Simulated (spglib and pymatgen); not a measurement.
Space group Pnma (No. 62); a = 6.5972 Å, b = 4.2865 Å, c = 9.9301 Å, α = 90.00°, β = 90.00°, γ = 90.00°

```tsv
atom	site	symmetry	x	y	z
Er	4c	.m.	0.2797	0.2500	0.1624
Zn	4c	.m.	0.0369	0.2500	0.8969
Zn	4c	.m.	0.0815	0.7500	0.3528
Zn	4c	.m.	0.2188	0.2500	0.4563
```

Q: Generate every atomic position in the conventional cell.

A: 16 atoms, in fractional coordinates:

```tsv
atom	x	y	z
Er	0.2203	0.7500	0.6624
Er	0.2797	0.2500	0.1624
Er	0.7203	0.7500	0.8376
Er	0.7797	0.2500	0.3376
Zn	0.0369	0.2500	0.8969
Zn	0.4631	0.7500	0.3969
Zn	0.5369	0.2500	0.6031
Zn	0.9631	0.7500	0.1031
Zn	0.0815	0.7500	0.3528
Zn	0.4185	0.2500	0.8528
Zn	0.5815	0.7500	0.1472
Zn	0.9185	0.2500	0.6472
Zn	0.2188	0.2500	0.4563
Zn	0.2812	0.7500	0.9563
Zn	0.7188	0.2500	0.0437
Zn	0.7812	0.7500	0.5437
```

Structure: Materials Project mp-1188367, relaxed with DFT. Analysis: spglib and pymatgen, 0.01 Å.
